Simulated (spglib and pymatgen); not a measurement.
## BaTb$_{2}$O$_{4}$: one structure

The cell below is in an arbitrary setting: basis, origin, orientation and order of atoms are not standard.

```
CELL_PARAMETERS angstrom
    -10.46330     0.00000    12.17429
      0.00000     3.48065    12.17429
      0.00000     3.48065     0.00000
ATOMIC_POSITIONS crystal
  Ba 0.20564 0.24369 0.47553
  Ba 0.21138 0.73795 0.48127
  Ba 0.70564 0.94543 0.77379
  Ba 0.71138 0.43969 0.77953
  O  0.02847 0.84608 0.87314
  O  0.34249 0.47567 0.24355
  O  0.97718 0.10565 0.11357
  O  0.88855 0.83730 0.38192
  O  0.24880 0.89122 0.82800
  O  0.57453 0.20771 0.01151
  O  0.66822 0.79216 0.42706
  O  0.52847 0.69738 0.02184
  O  0.43984 0.14299 0.57623
  O  0.47718 0.54039 0.67883
  O  0.74880 0.21158 0.50764
  O  0.16822 0.47180 0.74742
  O  0.07453 0.24363 0.97559
  O  0.84249 0.43975 0.27947
  O  0.93984 0.57773 0.14149
  O  0.38855 0.98600 0.23322
  Tb 0.88397 0.02718 0.19204
  Tb 0.53305 0.87810 0.84112
  Tb 0.03305 0.65620 0.06302
  Tb 0.38397 0.80528 0.41394
  Tb 0.38095 0.30972 0.90950
  Tb 0.53607 0.37366 0.34556
  Tb 0.03607 0.15460 0.56462
  Tb 0.88095 0.52878 0.69044
```

Q: Find the space group, the conventional cell and the occupied Wyckoff positions.

A: Orthorhombic, point group mmm, Pearson symbol oP28; the primitive cell holds 28 atoms. Sites, in one of the equivalent choices of origin:

Space group Pnma (No. 62); a = 10.4633 Å, b = 3.4806 Å, c = 12.1743 Å, α = β = γ = 90.00°

```csv
atom,site,symmetry,x,y,z
Ba,4c,.m.,0.2471,0.7500,0.3509
Tb,4c,.m.,0.0745,0.7500,0.1109
Tb,4c,.m.,0.4224,0.2500,0.1095
O,4c,.m.,0.4300,0.2500,0.4256
O,4c,.m.,0.0187,0.2500,0.7174
O,4c,.m.,0.1160,0.2500,0.4820
O,4c,.m.,0.2097,0.2500,0.1602
```

Structure: Materials Project mp-18258, relaxed with DFT. (spglib and pymatgen; tolerance 0.01 Å.)
